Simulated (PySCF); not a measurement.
C2H11FSi3. Atoms are numbered in the order given.

```xyz
17

F     -2.0626     1.8909    -0.0029
C     -1.5080     0.6193     0.2724
Si    -2.3660    -0.6380    -0.8719
Si     0.3852     0.7666     0.0923
C      1.2127    -0.8762     0.5092
Si     3.1010    -0.8770     0.4388
H     -1.7471     0.3638     1.3230
H     -2.0274    -0.3352    -2.2903
H     -3.8415    -0.5645    -0.6846
H     -1.8862    -2.0108    -0.5331
H      0.8598     1.8427     1.0086
H      0.6933     1.1607    -1.3117
H      0.8412    -1.6504    -0.1848
H      0.9036    -1.1850     1.5237
H      3.5638    -0.4985    -0.9283
H      3.6521     0.1070     1.4158
H      3.6400    -2.2293     0.7681
```
Charge 0, spin multiplicity 1.

The structure is a stationary point at B3LYP-D3(BJ)/def2-SVP. The structure was generated by enumeration; whether it is a known compound was not checked. Other conformers were not sampled.

Computed with PBE/def2-TZVP in PySCF.

Atomic charges (e):

```json
[
 {"atom": "F1", "meta-Löwdin": "-0.31", "IAO": "-0.31"},
 {"atom": "C2", "meta-Löwdin": "-0.24", "IAO": "-0.36"},
 {"atom": "Si3", "meta-Löwdin": "0.42", "IAO": "0.55"},
 {"atom": "Si4", "meta-Löwdin": "0.58", "IAO": "0.73"},
 {"atom": "C5", "meta-Löwdin": "-0.67", "IAO": "-0.83"},
 {"atom": "Si6", "meta-Löwdin": "0.44", "IAO": "0.57"},
 {"atom": "H7", "meta-Löwdin": "0.13", "IAO": "0.16"},
 {"atom": "H8", "meta-Löwdin": "-0.07", "IAO": "-0.10"},
 {"atom": "H9", "meta-Löwdin": "-0.07", "IAO": "-0.09"},
 {"atom": "H10", "meta-Löwdin": "-0.08", "IAO": "-0.11"},
 {"atom": "H11", "meta-Löwdin": "-0.08", "IAO": "-0.11"},
 {"atom": "H12", "meta-Löwdin": "-0.09", "IAO": "-0.11"},
 {"atom": "H13", "meta-Löwdin": "0.14", "IAO": "0.17"},
 {"atom": "H14", "meta-Löwdin": "0.14", "IAO": "0.17"},
 {"atom": "H15", "meta-Löwdin": "-0.08", "IAO": "-0.11"},
 {"atom": "H16", "meta-Löwdin": "-0.08", "IAO": "-0.11"},
 {"atom": "H17", "meta-Löwdin": "-0.08", "IAO": "-0.11"}
]
```

Q: Give the Mayer and Wiberg (Löwdin basis) orders of the bonds. (The exact figures need the calculation; the answer reports its results.)

A: 
```csv
bond,Mayer,Wiberg
F1–C2,0.95,1.57
C2–Si3,0.97,1.16
C2–Si4,0.97,1.10
Si4–C5,0.98,1.18
C5–Si6,1.00,1.22
C2–H7,0.89,0.83
Si3–H8,0.95,0.95
Si3–H9,0.95,0.95
Si3–H10,0.93,0.94
Si4–H11,0.95,0.90
Si4–H12,0.95,0.91
C5–H13,0.91,0.83
C5–H14,0.91,0.83
Si6–H15,0.95,0.95
Si6–H16,0.95,0.95
Si6–H17,0.94,0.95
```
